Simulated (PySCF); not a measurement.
Gas-phase reaction: AlHCl₂ + 4 HF = AlH₃ + 2 F₂ + 2 HCl

Method: PySCF energies plus ideal-gas RRHO corrections (1 bar). † marks an energy on the PBE0/def2-TZVP geometry and frequencies. CCSD(T) freezes the core. All species are closed-shell singlets. B3LYP is the form with VWN-RPA correlation. AlHCl₂, AlH₃: computed as isolated molecules; such fragments, hydroxides, amides, oligomers or adducts are transient or little studied in the gas. CCSD(T) isn't extrapolated to the basis-set limit; its ΔH°(298 K) is 1305.5 kJ in def2-SVP and 1374.0 kJ in def2-TZVPP. The harmonic model lacks anharmonicity and excited electronic states, which grow with temperature; levels with a mode under 35 cm⁻¹ are left out.

ΔH° and ΔS° at 298 K: B3LYP/def2-TZVP† 1321 kJ, 2 J/K; CCSD(T)/def2-TZVPP† 1374 kJ, 2 J/K; HF/def2-TZVP† 1436 kJ, 2 J/K; M06-2X/def2-TZVP† 1407 kJ, 2 J/K; PBE0/def2-QZVP† 1377 kJ, 2 J/K.

Problem. With the heat capacities included, give log10 K (1 bar) at 600, 1400, 1600, 1800, 2000 K from B3LYP/def2-TZVP†, CCSD(T)/def2-TZVPP†, HF/def2-TZVP†, M06-2X/def2-TZVP†, PBE0/def2-QZVP†.

Solution. 
```
T (K)  B3LYP/def2-TZVP†  CCSD(T)/def2-TZVPP†  HF/def2-TZVP†  M06-2X/def2-TZVP†  PBE0/def2-QZVP†
-----  ----------------  -------------------  -------------  -----------------  ---------------
600              -115.0               -119.7         -125.0             -122.5           -119.9
1400              -49.5                -51.4          -53.7              -52.7            -51.5
1600              -43.3                -45.0          -47.0              -46.1            -45.1
1800              -38.5                -40.0          -41.8              -41.0            -40.1
2000              -34.6                -36.0          -37.6              -36.9            -36.1
```
